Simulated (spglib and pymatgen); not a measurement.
# BiPbBrO2 in I4mm

Space group I4mm (No. 107); a = 4.010 Å, b = 4.010 Å, c = 13.193 Å, α = 90.00°, β = 90.00°, γ = 90.00°

```tsv
atom	site	symmetry	x	y	z
Bi	2a	4mm	0.0000	0.0000	0.3404
Pb	2a	4mm	0.0000	0.0000	0.6522
Br	2a	4mm	0.0000	0.0000	0.9940
O	4b	2mm.	0.0000	0.5000	0.2567
```

All Br atoms are moved by 0.15 Å along [100], the rest is kept.

**Question.** Give the symmetry of the changed crystal and its independent sites.

**Answer.** Monoclinic, point group m (order 2, from 8), Pearson symbol mS10. Geometry alone; nothing is said of energy. Sites in one of the equivalent settings:

Space group Cm (No. 8); a = 13.7891 Å, b = 4.0099 Å, c = 4.0099 Å, α = 90.00°, β = 106.91°, γ = 90.00°

```
atom  site  symmetry       x       y       z
----  ----  --------  ------  ------  ------
Bi      2a         m  0.6596  0.0000  0.6596
Pb      2a         m  0.3478  0.0000  0.3478
Br      2a         m  0.0060  0.0000  0.0434
O       2a         m  0.7433  0.5000  0.7433
O       2a         m  0.2433  0.5000  0.2433
```

Structure: Materials Project mp-1227444, relaxed with DFT. By spglib and pymatgen, symprec 0.01 Å.
